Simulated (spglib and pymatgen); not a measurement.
This cell was written in a non-standard basis with a shifted origin.

```xyz
22
Lattice="8.6265 -4.9805 4.1944 4.3132 -2.4903 8.3888 -4.3132 -2.4903 -4.1944" Properties=species:S:1:pos:R:3 pbc="T T T"
Fe     0.6501    -5.3065     0.4599
Fe     0.6500    -2.8847     1.5385
Fe     2.8067    -1.6396     4.8321
Fe     6.8431    -7.8652     6.9292
Fe     0.6500    -0.3945     0.6377
Fe     3.7466    -2.5019     6.9292
Fe    -2.4465    -3.2676    -1.4595
Fe     1.8668    -4.9922     2.7349
Fe     2.8660    -6.5859     0.8155
Fe     7.1792    -6.6544     4.6543
Fe     9.2765    -5.4435     9.2042
Fe     2.8067    -4.1299     0.6377
Fe     7.0606    -4.1641     8.8486
Fe     8.0598    -5.7578     6.9292
Fe     3.0835    -2.8847     2.7349
Fe     2.7474    -4.0956     5.0099
Fe     9.2765    -7.8652     8.1256
N      7.1199    -4.1299     6.9292
N     -1.5066    -1.6396    -1.4595
N      4.9633    -2.8847     2.7349
Tb     4.9633    -5.3750     2.8346
Tb     4.9633    -5.3750     6.8295
```

**Question.** Determine the space group and list the independent atoms.

**Answer.** Trigonal, point group -3m, Pearson symbol hR22; the primitive cell holds 22 atoms. Sites, in one of the equivalent choices of origin:

Space group R-3m, hexagonal axes (No. 166); a = b = 8.626 Å, c = 12.583 Å, α = β = 90.00°, γ = 120.00°

```
atom  site  symmetry       x       y       z
----  ----  --------  ------  ------  ------
Tb      6c        3m  0.0000  0.0000  0.3413
Fe      9d      .2/m  0.5000  0.5000  0.5000
Fe     18f        .2  0.0000  0.2821  0.0000
Fe     18h        .m  0.5046  0.0092  0.1525
Fe      6c        3m  0.0000  0.0000  0.0951
N       9e      .2/m  0.0000  0.5000  0.0000
```

The structure is the DFT-relaxed one (GGA, GGA+U or r2SCAN) of Materials Project entry mp-1191945. By spglib and pymatgen, symprec 0.01 Å.
